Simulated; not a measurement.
Unnamed-code run on CrGa3P4 (P-43m, 8 atoms in the cell): self-consistent single point.

Method: PBEsol, default PAW files made with PBE (plane waves; the unnamed code).

```
CELL_PARAMETERS angstrom
      5.56696     0.00000     0.00000
      0.00000     5.56696     0.00000
      0.00000     0.00000     5.56696
ATOMIC_POSITIONS crystal
  Cr 0.00000 0.00000 0.00000
  Ga 0.00000 0.50000 0.50000
  Ga 0.50000 0.00000 0.50000
  Ga 0.50000 0.50000 0.00000
  P  0.24628 0.24628 0.24628
  P  0.24628 0.75372 0.75372
  P  0.75372 0.75372 0.24628
  P  0.75372 0.24628 0.75372
```
Moments meant for the start (each program seeds them in its own way; μB, in the order of the atoms Cr Ga Ga Ga P P P P): 3.0 0.0 0.0 0.0 0.0 0.0 0.0 0.0.

Reference input (self-consistent single point, DFT, PBEsol, plane waves, default PAW files made with PBE): basis.ecutwfc = 420 eV; kpoints.mp_grid.grid = 5 5 5; hamiltonian.xc = pbesol; hamiltonian.pseudopotentials = {kind: paw} (the program's default PAW files); magnetization.spin_polarized = true; scf.occupations.method = fermi_dirac; scf.occupations.width = 0.136 eV. This run's input differs from it in these lines:

Input for the unnamed code:
```diff
@@ -25,3 +25,3 @@
 scf:
-  occupations: { method: fermi_dirac, width: 0.136 eV }
+  occupations: { method: methfessel_paxton, width: 0.3 eV }
 output:
```

Output (repeated stretches shortened):

```
SCF iter   1: F=—  HF=-17541.721234 eV  |F-HF|=—  |Δ(HF+E_count)|=         —  Δρ=4.39e-2 (↑4.39e-2 ↓3.28e-2)  dr2=1.16e1  dr2_m=1.46e-1  M=2.896 μB ∫|m|=3.133 μB  β_m=0.30  ethr=3.10e-3  ⟨swp⟩=7.0  Hψ=3686  notcnv=0
Mixer restart at iter 1: flushing history
all-band conjugate gradients solve this SCF's bands
preconditioner: auto → Kerker (q_TF=auto, 2.364 Å⁻¹)
spin=Collinear: Kerker preconditioning applied to the charge; magnetization (m = ρ↑ − ρ↓) channel mixes plain (no charge-response kernel on spin).
   [... lines left out ...]
SCF iter  14: F=—  HF=-17540.277845 eV  |F-HF|=—  |Δ(HF+E_count)|=   2.09e-6  S|Δr|=    0.00e0  Δρ=5.81e-6 (↑5.63e-6 ↓5.81e-6)  dr2=1.21e-7  dr2_m=2.61e-8  M=3.002 μB ∫|m|=3.643 μB  β_m=0.59  ethr=2.01e-9  ⟨swp⟩=3.0  Hψ=1763  notcnv=0  defer=31
SCF iter  15: F=-17540.277845 eV  HF=-17540.277845 eV  |F-HF|=8.75e-9  |Δ(HF+E_count)|=   4.87e-8  S|Δr|=    0.00e0  Δρ=3.31e-6 (↑3.31e-6 ↓1.89e-6)  dr2=5.01e-8  dr2_m=4.52e-9  M=3.002 μB ∫|m|=3.643 μB  ethr=1.37e-10  ⟨swp⟩=12.4  Hψ=4111  notcnv=0
SCF 1 converged in 15 iterations: F = -17540.277845 eV  dr2 = 5.01e-8
Stability not checked (fill_not_monotonic)
Magnetization: 3.0024 μB (38.0012 up, 34.9988 down)
Absolute magnetization: 3.6267 μB (∫|ρ↑−ρ↓|, with the PAW one-centre terms)
Spin contamination: 0.1919 ħ² per cell (⟨S²⟩ above its minimum at these occupations)
Per-site moments (μB) at R_I (Å): [(2.621354164373085, 0.9795614151056192), (0.026031282665356262, 0.9993868304413497), (0.026031282665356394, 0.9993868304413497), (0.026031282665356783, 0.9993868304413497), (-0.05963084673400635, [...]
Free energy (F): -17540.277845 eV
Internal energy: -17540.298599 eV  (E = F + TS)
   [... lines left out ...]
Fermi energy:    6.665920 eV
   [... lines left out ...]
  atom   8  P      0.04600127    -0.04600127     0.04600127
--- Stress (GPa, compression-positive) ---
       -5.826962      -0.000000       0.000000
        0.000000      -5.826962      -0.000000
        0.000000      -0.000000      -5.826962
  P = ⅓ Tr σ = -5.8270 GPa (-58.270 kbar)
  The stress holds the Pulay correction. Without it, at fixed plane waves, as pw.x and ABINIT print it: P = -5.8607 GPa
```

The run converged in 15 iterations. Against the reference run the free energy goes up by 6.4 meV/atom, the pressure hardly changes (-5.79 to -5.83 GPa), the largest force goes from 0.070 to 0.080 eV/Å and the size of the net moment moves little (0.37 to 0.38 μB/atom).

The starting cell comes from a database of computed structures (which also holds hypothetical and non-ambient phases and stackings), without a prior relaxation at this level. Its lattice was rescaled by a random factor within 2.5 % of one. With one magnetic atom in the cell only a parallel order is possible. With a pressure of about -6 GPa the cell is away from its equilibrium volume at this level. The unnamed code's pressure includes its estimate of the finite-basis (Pulay) stress.
